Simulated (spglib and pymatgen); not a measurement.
Simulated powder pattern, Co Kα, λ = 1.79026 Å (kinematic, ideal powder, no thermal factors, no anomalous dispersion; the 14 strongest lines at most, above 1 %, up to 2θ = 90°):

```json
[
 {"2θ (°)": "20.04", "I/Imax (%)": "10"},
 {"2θ (°)": "33.02", "I/Imax (%)": "100"},
 {"2θ (°)": "40.74", "I/Imax (%)": "18"},
 {"2θ (°)": "47.39", "I/Imax (%)": "43"},
 {"2θ (°)": "53.40", "I/Imax (%)": "1.1"},
 {"2θ (°)": "58.97", "I/Imax (%)": "35"},
 {"2θ (°)": "62.94", "I/Imax (%)": "3.0"},
 {"2θ (°)": "69.27", "I/Imax (%)": "24"},
 {"2θ (°)": "72.94", "I/Imax (%)": "1.4"},
 {"2θ (°)": "78.91", "I/Imax (%)": "19"},
 {"2θ (°)": "83.59", "I/Imax (%)": "4.4"},
 {"2θ (°)": "88.23", "I/Imax (%)": "7.9"}
]
```

### Question
Pick the candidate that matches the pattern.
A) KRb2RhF6, Fm-3m (No. 225), a = b = c = 9.0854 Å, α = β = γ = 90.00°
B) KRb2GaF6, Fm-3m (No. 225), a = b = c = 8.7571 Å, α = β = γ = 90.00°
C) KRb2CuF6, Fm-3m (No. 225), a = b = c = 8.9093 Å, α = β = γ = 90.00°
D) K2Cu(ClF)2, Cmce (No. 64), a = 14.9375 Å, b = 6.3382 Å, c = 6.3373 Å, α = β = γ = 90.00°

### Answer
C, KRb2CuF6, Fm-3m (No. 225), a = b = c = 8.9093 Å, α = β = γ = 90.00°

Other candidates: KRb2RhF6, DFT-relaxed, Materials Project mp-14036; K2Cu(ClF)2, DFT-relaxed, Materials Project mp-1023132; KRb2GaF6, DFT-relaxed, Materials Project mp-13190.

Structure: Materials Project mp-1206427, relaxed with DFT. Worked out with spglib and pymatgen to 0.01 Å.
